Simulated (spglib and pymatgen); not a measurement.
## Rh2S3: a form to analyse

Space group R-3c, hexagonal axes (No. 167); a = b = 5.9849 Å, c = 15.7854 Å, α = β = 90.00°, γ = 120.00°

```csv
atom,site,symmetry,x,y,z
Rh,12c,3.,0.0000,0.0000,0.1499
S,18e,.2,0.2998,0.2998,0.2500
```

Problem. List the spots of the zero-order Laue zone for the beam along [211].

Solution. one of each Friedel pair, out to 0.69 1/Å (kinematic intensities, thin crystal, no double diffraction; above 0.5 % of the strongest):

```
hkl      g (1/Å)  d (Å)  I (%)
-------  -------  -----  -----
1 0 -2     0.231  4.332     41
1 -2 0     0.334  2.992     58
2 -1 -3    0.384  2.601     65
1 1 -3     0.384  2.601     65
2 -2 -2    0.406  2.462    2.4
0 2 -2     0.406  2.462    2.4
2 0 -4     0.462  2.166    100
2 -3 -1    0.514  1.944    5.3
1 -3 1     0.514  1.944    5.3
3 -2 -4    0.570  1.755     58
1 2 -4     0.570  1.755     58
3 -1 -5    0.601  1.665    3.6
2 1 -5     0.601  1.665    3.6
2 -4 0     0.668  1.496     26
3 0 -6     0.692  1.444    2.1
```

Structure: Materials Project mp-974381, relaxed with DFT. Worked out with spglib and pymatgen to 0.01 Å.
